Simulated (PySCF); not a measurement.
Gas-phase reaction: NH₃ + H₂SiNH ⇌ SiH₂(NH₂)₂

Computed with PySCF (xtb for GFN2) and rigid-rotor harmonic-oscillator thermochemistry at 1 bar. † marks an energy on the PBE0/def2-TZVP geometry and frequencies; other levels use their own. MP2 and CCSD(T) freeze the core. All species are closed-shell singlets. No R ln 2 is added for the mirror-image form of SiH₂(NH₂)₂. H₂SiNH, SiH₂(NH₂)₂: computed as isolated molecules; such fragments, hydroxides, amides, oligomers or adducts are transient or little studied in the gas. MP2 isn't extrapolated to the basis-set limit; its ΔH°(298 K) is -264.1 kJ in def2-SVP and -272.1 kJ in def2-TZVPP. CCSD(T) isn't extrapolated to the basis-set limit; its ΔH°(298 K) is -254.9 kJ in def2-SVP and -266.8 kJ in def2-TZVPP. The harmonic model lacks anharmonicity and excited electronic states, which grow with temperature; levels with a mode under 35 cm⁻¹ are left out. Internal rotation in SiH₂(NH₂)₂ is treated as a harmonic vibration of one conformer, which makes the entropy rough. Warning, large T1 diagnostic: H₂SiNH (CCSD(T)/def2-SVP†).

| level | ΔE electronic, kJ | ΔH°(298 K), kJ | ΔS°(298 K), J/K | ΔG°(1800 K), kJ |
|---|---|---|---|---|
| BLYP/def2-TZVP† | -239 | -230 | -148 | 17 |
| CCSD(T)/def2-SVP† | -264 | -255 | -148 | -8 |
| GFN2-xTB | -169 | -161 | -150 | 88 |
| HF/def2-TZVP† | -305 | -295 | -148 | -48 |
| M06-2X/def2-TZVP† | -299 | -290 | -148 | -43 |
| MP2/def2-TZVPP† | -282 | -272 | -148 | -25 |
ΔH° is lowest at HF/def2-TZVP† and highest at GFN2-xTB. No reference value is set beside these.
